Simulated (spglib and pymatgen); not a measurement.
Total pair distribution g(r) of the ideal crystal, all pairs weighted alike, broadened by a Gaussian of σ = 0.08 Å:

```
r (Å) | g(r)
      0.8 |  0.00
      0.9 |  0.01
      1.0 | ### 0.42
      1.1 | ###################### 2.66
      1.2 | ############################## 3.60
      1.3 | ######### 1.04
      1.4 | # 0.06
      1.5 |  0.00
      1.6 |  0.00
      1.7 | # 0.14
      1.8 | ######## 0.97
      1.9 | ############ 1.45
      2.0 | ##### 0.58
      2.1 | ####### 0.82
      2.2 | ######### 1.05
      2.3 | ## 0.29
      2.4 |  0.03
      2.5 | ## 0.22
      2.6 | ########## 1.16
      2.7 | ########### 1.31
      2.8 | ### 0.32
      2.9 | ## 0.21
      3.0 | ########## 1.20
      3.1 | ############# 1.56
      3.2 | #### 0.51
      3.3 | ### 0.42
      3.4 | #### 0.49
      3.5 | ######## 0.97
      3.6 | ################### 2.26
      3.7 | ########################### 3.26
      3.8 | ####################### 2.72
      3.9 | ########### 1.28
      4.0 | ########### 1.37
      4.1 | ##### 0.57
      4.2 | ## 0.23
      4.3 | ###### 0.66
      4.4 | ###### 0.67
      4.5 | ###### 0.72
      4.6 | ##### 0.59
      4.7 | #### 0.50
      4.8 | ### 0.41
      4.9 | ## 0.26
      5.0 | ## 0.19
      5.1 | ## 0.30
      5.2 | ########## 1.18
      5.3 | ########### 1.35
      5.4 | ####### 0.82
      5.5 | ######### 1.04
      5.6 | ########## 1.26
      5.7 | ######## 0.98
      5.8 | ####### 0.90
      5.9 | ########### 1.38
      6.0 | ################## 2.10
```

Question: To which candidate does the pair distribution belong?
A. Cs2MnFe(CN)6, Fm-3m (No. 225), a = b = c = 10.0709 Å, α = β = γ = 90.00°
B. Cs2CdFe(CN)6, Fm-3m (No. 225), a = b = c = 10.7905 Å, α = β = γ = 90.00°
C. Cs2MgFe(CN)6, Fm-3m (No. 225), a = b = c = 10.4749 Å, α = β = γ = 90.00°

Answer: C, Cs2MgFe(CN)6, Fm-3m (No. 225), a = b = c = 10.4749 Å, α = β = γ = 90.00°

Other candidates: Cs2CdFe(CN)6, DFT-relaxed, Materials Project mp-1188970; Cs2MnFe(CN)6, DFT-relaxed, Materials Project mp-640345.

The structure is the DFT-relaxed one (GGA, GGA+U or r2SCAN) of Materials Project entry mp-7331. Worked out with spglib and pymatgen to 0.01 Å.
